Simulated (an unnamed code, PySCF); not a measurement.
Reaction (SMILES): C=C/C=C\C + 3 C (CH4) → 2 C=C (C2H4) [ethene] + 2 CC (C2H6) [ethane]
Geometries: B3LYP-D3(BJ)/def2-TZVP minima from the unnamed code, one conformer each, not searched for the lowest. Unstable Hartree-Fock reference: C=C/C=C\C.

Quantity: bond separation energy (enthalpy at 298 K, with B3LYP-D3(BJ) rigid-rotor harmonic-oscillator terms from PySCF), in kcal/mol. Valence correlation only, unless marked. Spin-orbit coupling is left out. Non-relativistic. CBS marks a two-point X^-3 extrapolation of the correlation energy; Hartree-Fock from the larger set. The bracket is a focal-point correction in the basis named.

From measured enthalpies of formation at 298 K: 19.1 kcal/mol (C=C/C=C\C 19.5, CRC Handbook; C (CH4) -17.8, ATcT 1.112; C=C (C2H4) 12.6, ATcT 1.112; CC (C2H6) -20.0, ATcT 1.112). It holds spin-orbit effects, and any other conformers, which the calculations lack, and core correlation, which the frozen-core levels lack. This is an older compilation, not checked against later work.

```csv
level,program,bond separation energy (kcal/mol),error against measurement
B3LYP-D4/def2-TZVPD,unnamed code + dftd4,19.7,0.6
BHLYP-D3(BJ)/def2-TZVPD,unnamed code + dftd3,18.1,-1.0
LC-wPBE-D3(BJ)/def2-TZVPD,unnamed code + dftd3,17.7,-1.4
B2GP-PLYP-D3(BJ)/def2-TZVPD,unnamed code + dftd3,19.2,0.1
CCSD/6-31G,unnamed code,15.9,-3.2
CCSD/cc-pwCVTZ,unnamed code,16.2,-2.9
"RI-MP2/CBS(cc-pVTZ,cc-pVQZ)+[CCSD(T)-MP2]/cc-pVTZ",unnamed code,17.8,-1.3
```
